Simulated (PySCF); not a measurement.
Gas-phase reaction: 3 AlH2Cl → AlCl3 + 2 AlH3

Computed with PySCF and rigid-rotor harmonic-oscillator thermochemistry at 1 bar. † marks an energy on the PBE0/def2-TZVP geometry and frequencies. All species are closed-shell singlets. AlH2Cl, AlH3: computed as isolated molecules; such fragments, hydroxides, amides, oligomers or adducts are transient or little studied in the gas. The harmonic model lacks anharmonicity and excited electronic states, which grow with temperature; levels with a mode under 35 cm⁻¹ are left out.

ΔH° and ΔS° at 298 K: BLYP/def2-TZVP† 30 kJ, -31 J/K; HF/def2-TZVP† 26 kJ, -31 J/K; M06-2X/def2-TZVP† 28 kJ, -31 J/K.

Problem. With the heat capacities included, give log10 K (1 bar) at 800, 1000, 1200, 1400, 1800 K from BLYP/def2-TZVP†, HF/def2-TZVP†, M06-2X/def2-TZVP†.

Solution. 
```
T (K)  BLYP/def2-TZVP†  HF/def2-TZVP†  M06-2X/def2-TZVP†
-----  ---------------  -------------  -----------------
800               -3.5           -3.3               -3.4
1000              -3.1           -2.9               -3.0
1200              -2.9           -2.7               -2.8
1400              -2.7           -2.5               -2.6
1800              -2.4           -2.3               -2.4
```
